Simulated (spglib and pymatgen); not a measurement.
```
CELL_PARAMETERS angstrom
      5.48821    -5.43792     0.00000
      5.48821     5.43792     0.00000
     -4.85513     0.00000     5.79279
ATOMIC_POSITIONS crystal
  Eu 0.22550 0.77450 0.25000
  Eu 0.77450 0.22550 0.75000
  Tl 0.79656 0.20344 0.25000
  Tl 0.20344 0.79656 0.75000
  W  0.30213 0.31079 0.27634
  W  0.69787 0.68921 0.72366
  W  0.68921 0.69787 0.22366
  W  0.31079 0.30213 0.77634
  O  0.38034 0.24426 0.05709
  O  0.61966 0.75574 0.94291
  O  0.75574 0.61966 0.44291
  O  0.24426 0.38034 0.55709
  O  0.61857 0.92965 0.36915
  O  0.38143 0.07035 0.63085
  O  0.07035 0.38143 0.13085
  O  0.92965 0.61857 0.86915
  O  0.41597 0.62831 0.47079
  O  0.58403 0.37169 0.52921
  O  0.37169 0.58403 0.02921
  O  0.62831 0.41597 0.97079
  O  0.21225 0.05083 0.19012
  O  0.78775 0.94917 0.80988
  O  0.94917 0.78775 0.30988
  O  0.05083 0.21225 0.69012
```

Task: Give the reciprocal lattice vectors (with 2π) and the volume of the Brillouin zone.

Result: rows in 1/Å:
```
 0.5724  -0.5777   0.4798
 0.5724   0.5777   0.4798
 0.0000   0.0000   1.0847
```

Zone volume 0.7174 Å⁻³.

Task: Reduce the Γ-centred 8×8×8 Monkhorst–Pack mesh by symmetry and time reversal: how many points are left?

Result: 150 of 512.

Coordinates from mp-1212775 of the Materials Project (computed, not measured). By spglib and pymatgen, symprec 0.01 Å.
